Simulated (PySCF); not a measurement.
Gas-phase reaction: 4 SiF₂(OH)₂ → 2 SiF₂ + SiH₄ + Si(OH)₄ + 4 FO

Computed with PySCF (xtb for GFN2) and rigid-rotor harmonic-oscillator thermochemistry at 1 bar. † marks an energy on the PBE0/def2-TZVP geometry and frequencies; other levels use their own. MP2 freezes the core. 6-31G* has spherical d functions here. Open shells (unrestricted): FO (multiplicity 2, electronic degeneracy 4); the rest are closed-shell singlets. GFN2 has no spin-polarisation term. Spin-orbit splitting is ignored; it lowers the true energy and changes the entropy of FO. B3LYP is the form with VWN-RPA correlation. No R ln 2 is added for the mirror-image form of SiF₂(OH)₂. SiF₂(OH)₂: computed as isolated molecules; such fragments, hydroxides, amides, oligomers or adducts are transient or little studied in the gas. MP2 isn't extrapolated to the basis-set limit; its ΔH°(298 K) is 3746.6 kJ in def2-SVP and 3996.7 kJ in def2-TZVPP. The harmonic model lacks anharmonicity and excited electronic states, which grow with temperature; levels with a mode under 35 cm⁻¹ are left out. Internal rotation in SiF₂(OH)₂, Si(OH)₄ is treated as a harmonic vibration of one conformer, which makes the entropy rough.

```
level               ΔE electronic, kJ  ΔH°(298 K), kJ  ΔS°(298 K), J/K  ΔG°(1600 K), kJ
------------------  -----------------  --------------  ---------------  ---------------
B3LYP/6-31G*                     3446            3382              609             2451
B3LYP/def2-TZVP†                 3630            3563              614             2623
GFN2-xTB                         3819            3759              581             2874
HF/6-31G*                        3451            3382              599             2466
HF/def2-TZVP†                    3617            3551              614             2611
M06-2X/def2-TZVP†                3900            3833              614             2893
MP2/def2-SVP†                    3813            3747              614             2807
PBE0/def2-QZVP†                  3723            3656              614             2716
LDA/def2-TZVP†                   3874            3807              614             2868
ωB97M-V/def2-TZVP†               3742            3675              614             2735
ωB97X-V/def2-TZVP†               3707            3640              614             2700
```
ΔH° is lowest at B3LYP/6-31G* and highest at M06-2X/def2-TZVP†. No reference value is set beside these.
